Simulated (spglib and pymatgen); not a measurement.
Hg₄AsI₅ structure problem

Space group Cmce (No. 64); a = 12.3895 Å, b = 12.5102 Å, c = 20.5506 Å, α = β = γ = 90.00°

| atom | site | symmetry | x | y | z |
|---|---|---|---|---|---|
| Hg | 16g | 1 | 0.1614 | 0.1043 | 0.1722 |
| Hg | 8f | m.. | 0.0000 | 0.4469 | 0.1707 |
| Hg | 8f | m.. | 0.0000 | 0.2655 | 0.3291 |
| As | 8f | m.. | 0.0000 | 0.1060 | 0.2505 |
| I | 8f | m.. | 0.0000 | 0.4274 | 0.4163 |
| I | 8f | m.. | 0.0000 | 0.2873 | 0.0825 |
| I | 16g | 1 | 0.3202 | 0.1110 | 0.0826 |
| I | 8e | .2. | 0.2500 | 0.3598 | 0.2500 |

Primitive lattice vectors (Å):
```
 6.1947  -6.2551   0.0000
 6.1947   6.2551   0.0000
 0.0000   0.0000  20.5506
```

### Question
Give the reciprocal lattice vectors (with 2π) and the volume of the Brillouin zone.

### Answer
rows in 1/Å:
```
 0.5071  -0.5022   0.0000
 0.5071   0.5022   0.0000
 0.0000   0.0000   0.3057
```

Zone volume 0.1558 Å⁻³.

### Question
How many irreducible k-points remain of a Γ-centred 4×4×2 mesh, with time reversal?

### Answer
14 of 32.

Coordinates from mp-567798 of the Materials Project (computed, not measured). By spglib and pymatgen, symprec 0.01 Å.
